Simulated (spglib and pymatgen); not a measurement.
```cif
data_H52Ba12Mg14
_chemical_formula_sum 'Ba12 Mg14 H52'
_space_group_name_H-M_alt 'Immm'
_space_group_IT_number 71
_space_group_name_Hall '-I 2 2'
_cell_length_a 5.79798
_cell_length_b 11.93983
_cell_length_c 14.94398
_cell_angle_alpha 90.000
_cell_angle_beta 90.000
_cell_angle_gamma 90.000
loop_
_atom_site_label
_atom_site_type_symbol
_atom_site_symmetry_multiplicity
_atom_site_Wyckoff_symbol
_atom_site_fract_x
_atom_site_fract_y
_atom_site_fract_z
_atom_site_occupancy
Ba1 Ba 8 l 0.00000 0.24050 0.35250 1
Ba2 Ba 4 i 0.00000 0.00000 0.14380 1
Mg1 Mg 4 j 0.00000 0.50000 0.21810 1
Mg2 Mg 4 g 0.00000 0.24190 0.00000 1
Mg3 Mg 4 f 0.24590 0.00000 0.50000 1
Mg4 Mg 2 b 0.50000 0.00000 0.00000 1
H1 H 16 o 0.26970 0.11170 0.25480 1
H2 H 8 n 0.24980 0.11470 0.00000 1
H3 H 8 n 0.26390 0.33800 0.00000 1
H4 H 8 l 0.00000 0.22510 0.12680 1
H5 H 4 i 0.00000 0.00000 0.41120 1
H6 H 4 j 0.00000 0.50000 0.08670 1
H7 H 4 j 0.50000 0.00000 0.12870 1
```

**Question.** List the strongest reflections for neutron radiation (λ = 1.5401 Å).

**Answer.** Simulated powder pattern, neutron, λ = 1.5401 Å (kinematic, ideal powder, no thermal factors, coherent scattering alone; the 30 strongest lines at most, above 1 %, up to 2θ = 90°):

| 2θ (°) | I/Imax (%) | hkl |
|---|---|---|
| 22.16 | 12 | (121) |
| 27.91 | 100 | (123) |
| 29.37 | 12 | (114) |
| 29.90 | 34 | (040) |
| 30.81 | 26 | (200)+(015) |
| 32.30 | 14 | (211) |
| 36.02 | 11 | (006) |
| 36.40 | 16 | (134) |
| 36.45 | 20 | (222) |
| 37.59 | 11 | (035) |
| 38.56 | 47 | (044) |
| 38.86 | 19 | (231) |
| 39.29 | 34 | (204) |
| 47.49 | 12 | (046) |
| 51.87 | 26 | (163) |
| 53.03 | 29 | (323) |
| 58.20 | 18 | (048) |
| 58.73 | 11 | (208) |
| 70.41 | 19 | (363) |
| 72.40 | 14 | (440) |
| 73.21 | 19 | (1 2 11) |
| 73.95 | 11 | (086) |
| 77.44 | 29 | (444) |
| 78.00 | 10 | (2 1 11) |
| 79.64 | 12 | (291)+(453) |
| 82.11 | 21 | (293) |
| 83.61 | 12 | (446) |
| 87.88 | 18 | (523) |
| 88.70 | 14 | (1 6 11)+(471) |
| 89.62 | 14 | (3 2 11) |

The structure is the DFT-relaxed one (GGA, GGA+U or r2SCAN) of Materials Project entry mp-697671. (spglib and pymatgen; tolerance 0.01 Å.)
